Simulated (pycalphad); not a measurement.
All values are pycalphad results on the COST 507 light-alloy database (1999) (1 atm), not direct measurements. No gas phase is included, though pure Li would boil below 1900 K. The database dates from 1999; later assessments differ in places, in temperatures and in the compounds included.

Question: How does the equilibrium phase assembly of Al-2.052Li-32.4Cu (wt.%) change on cooling from 1900 K to 500 K?

Answer: 
```
T (K)              phases above                 phases below
-----  ------------------------  ---------------------------
821.6                    liquid           ALCULI_T1 + liquid
807.1        ALCULI_T1 + liquid     ALCULI_T1 + fcc + liquid
805.6  ALCULI_T1 + fcc + liquid  ALCULI_T1 + ALCULI_TB + fcc
```
Changes were sought between steps of 50 K, so a narrower field can be missed.

Database names, with the compositions (at.%) that they take in these runs: ALCULI_TB: Al 60 Cu 32 Li 8; ALCULI_T1: Al 50 Li 25 Cu 25.
